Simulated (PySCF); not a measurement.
Gas-phase reaction: AlH3 + 2 Cl → AlH2Cl + HCl

Energies from PySCF (xtb for GFN2), thermal terms from the rigid-rotor harmonic-oscillator model, ideal gas at 1 bar. † marks an energy on the PBE0/def2-TZVP geometry and frequencies; other levels use their own. CCSD(T) freezes the core. Open shells (unrestricted): Cl (multiplicity 2, electronic degeneracy 6); the rest are closed-shell singlets. GFN2 has no spin-polarisation term. Spin-orbit splitting is ignored; it lowers the true energy and changes the entropy of Cl. AlH3, AlH2Cl: computed as isolated molecules; such fragments, hydroxides, amides, oligomers or adducts are transient or little studied in the gas. CCSD(T) isn't extrapolated to the basis-set limit; its ΔH°(298 K) is -530.4 kJ in def2-SVP and -565.6 kJ in def2-TZVPP. The harmonic model lacks anharmonicity and excited electronic states, which grow with temperature; levels with a mode under 35 cm⁻¹ are left out.

ΔH° and ΔS° at 298 K: BLYP/def2-TZVP† -553 kJ, -104 J/K; CCSD(T)/def2-TZVPP† -566 kJ, -104 J/K; GFN2-xTB -551 kJ, -104 J/K; PBE0/def2-TZVP -580 kJ, -104 J/K; r2SCAN/def2-TZVP† -588 kJ, -104 J/K; LDA/def2-TZVP† -671 kJ, -104 J/K.

### Question
With the heat capacities included, give log10 K (1 bar) at 600, 800, 1200, 1400, 1800 K from BLYP/def2-TZVP†, CCSD(T)/def2-TZVPP†, GFN2-xTB, PBE0/def2-TZVP, r2SCAN/def2-TZVP†, LDA/def2-TZVP†.

### Answer
| T (K) | BLYP/def2-TZVP† | CCSD(T)/def2-TZVPP† | GFN2-xTB | PBE0/def2-TZVP | r2SCAN/def2-TZVP† | LDA/def2-TZVP† |
|---|---|---|---|---|---|---|
| 600 | 42.7 | 43.8 | 42.5 | 45.0 | 45.8 | 52.9 |
| 800 | 30.6 | 31.4 | 30.5 | 32.4 | 32.9 | 38.3 |
| 1200 | 18.5 | 19.0 | 18.4 | 19.7 | 20.0 | 23.6 |
| 1400 | 15.0 | 15.5 | 15.0 | 16.0 | 16.3 | 19.4 |
| 1800 | 10.4 | 10.7 | 10.3 | 11.2 | 11.4 | 13.8 |
